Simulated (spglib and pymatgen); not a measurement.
Space group P-62m (No. 189); a = b = 8.0359 Å, c = 4.3221 Å, α = β = 90.00°, γ = 120.00°

```csv
atom,site,symmetry,x,y,z
Er,3g,m2m,0.7614,0.7614,0.5000
Er,3f,m2m,0.0000,0.5989,0.0000
Mn,1a,-62m,0.0000,0.0000,0.0000
Sb,2d,-6..,0.3333,0.6667,0.5000
```

The cell is strained by +2 % along [010]; perpendicular directions and fractional coordinates are kept.

**Question.** What space group results, and how do the sites split?

**Answer.** Orthorhombic, point group mm2 (order 4, from 12), Pearson symbol oS18. Sites in one of the equivalent settings:

Space group Amm2 (No. 38); a = 4.3221 Å, b = 13.9186 Å, c = 8.1966 Å, α = β = γ = 90.00°

```tsv
atom	site	symmetry	x	y	z
Er	4e	m..	0.5000	0.1193	0.1193
Er	2b	mm2	0.5000	0.5000	0.2614
Er	4d	m..	0.0000	0.2994	0.2994
Er	2a	mm2	0.0000	0.0000	0.4011
Mn	2a	mm2	0.0000	0.0000	0.0000
Sb	4e	m..	0.5000	0.1667	0.5000
```

Coordinates from mp-1205843 of the Materials Project (computed, not measured). By spglib and pymatgen, symprec 0.01 Å.
